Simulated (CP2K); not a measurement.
The C K edge of 2-borylpyrimidine was computed by TDDFT (CP2K XAS_TDP, aug-cc-pVDZ, TDA) at these levels: PBEh(45%), PBEh(45%) + GW2X and PBEh(60%). The first three lines of C2 (bonded to B and 2 N) with a strength over 0.0015, energy in eV and strength:

```tsv
run	first	second	third
1	285.06 (0.054)	289.01 (0.021)	291.37 (0.002)
2	281.00 (0.039)	284.26 (0.026)	287.32 (0.002)
3	286.39 (0.038)	289.65 (0.025)	292.71 (0.002)
```

Question: Which run is which?

Run 1: PBEh(60%) (60 % exact exchange). Run 2: PBEh(45%) (45 % exact exchange). Run 3: PBEh(45%) + GW2X (45 % exact exchange). Self-interaction lifts the core level, so the uncorrected lines rise with the share of exact exchange. The GW2X run keeps the spacings of its parent: 3.26 eV between the first two lines in run 3, 3.26 eV in run 2. Its shift is +5.39 eV, since the Kohn–Sham level at this share of exchange lies that far above the quasiparticle level.

Measured cost of this study's runs, whether or not they are used above (CP2K, core-level spectrum, C4H5BN2, 12 atoms, basis aug-cc-pVDZ), all on 2 threads of Arm Neoverse V2, shared host:

| level | runs | wall time |
| --- | --- | --- |
| PBEh(45%), all-electron | 2 | 35 to 94 s each |
| PBEh(60%), all-electron | 1 | 91 s |

[Banner, clock and machine lines of the logs are left out without a mark of their own.]

[Logs are printed without paths, hosts, clocks, repeated set-up lines and the standing remarks that a program may print on its own settings, such as how far it seeks lower states.]

[Hosts, paths, dates, database ids (printed as entryN), source tags and the programs' standing remarks are cut or masked in the printed files.]
